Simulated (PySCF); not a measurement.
Gas-phase reaction: 4 Ga(CH₃)₂Cl ⇌ Ga(CH₃)₃ + 3 GaH₂Cl + C₅H₈ (cyclic) + HCl

Energies from PySCF, thermal terms from the rigid-rotor harmonic-oscillator model, ideal gas at 1 bar. † marks an energy on the PBE0/def2-TZVP geometry and frequencies; other levels use their own. 6-31G* has spherical d functions here. All species are closed-shell singlets. B3LYP is the form with VWN-RPA correlation. Ga: all electrons, no relativistic terms. Ga(CH₃)₂Cl, GaH₂Cl: computed as isolated molecules; such fragments, hydroxides, amides, oligomers or adducts are transient or little studied in the gas.

B3LYP/6-31G* gives ΔH°(298 K) = 466 kJ.

What do PBE0/def2-SVP†, M06-2X/def2-TZVP†, LDA/def2-TZVP† give?

PBE0/def2-SVP†: 455 kJ; M06-2X/def2-TZVP†: 507 kJ; LDA/def2-TZVP†: 477 kJ. For scale, ΔH°(298 K) is 466 kJ at this level, 462 kJ at ωB97M-V/def2-TZVP†, and runs from 412 to 507 kJ over the 17 levels computed († marks an energy on the PBE0/def2-TZVP geometry).
